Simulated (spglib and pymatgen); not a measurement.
**Hf6Co16Si7 in Fm-3m**

Space group Fm-3m (No. 225); a = b = c = 11.287 Å, α = β = γ = 90.00°

```json
[
 {"atom": "Hf", "site": "24e", "symmetry": "4m.m", "x": "0.0000", "y": "0.0000", "z": "0.2070"},
 {"atom": "Co", "site": "32f", "symmetry": ".3m", "x": "0.3803", "y": "0.3803", "z": "0.3803"},
 {"atom": "Co", "site": "32f", "symmetry": ".3m", "x": "0.1727", "y": "0.1727", "z": "0.1727"},
 {"atom": "Si", "site": "24d", "symmetry": "m.mm", "x": "0.0000", "y": "0.2500", "z": "0.2500"},
 {"atom": "Si", "site": "4b", "symmetry": "m-3m", "x": "0.5000", "y": "0.5000", "z": "0.5000"}
]
```

**Question.** Do the factor-group analysis of the Γ-point phonons.

**Answer.** Point group m-3m, 29 atoms in the primitive cell, 87 modes. Γ = 3A1g + 3Eg + 3T1g + 5T2g + 3A2u + 3Eu + 10T1u + 5T2u. Acoustic: T1u. IR active: 9T1u. Raman active: 3A1g + 3Eg + 5T2g. Silent: 3T1g + 3A2u + 3Eu + 5T2u. (Labels as in phonopy's character tables, standard setting.)

Structure: Materials Project mp-672689, relaxed with DFT. By spglib and pymatgen, symprec 0.01 Å.
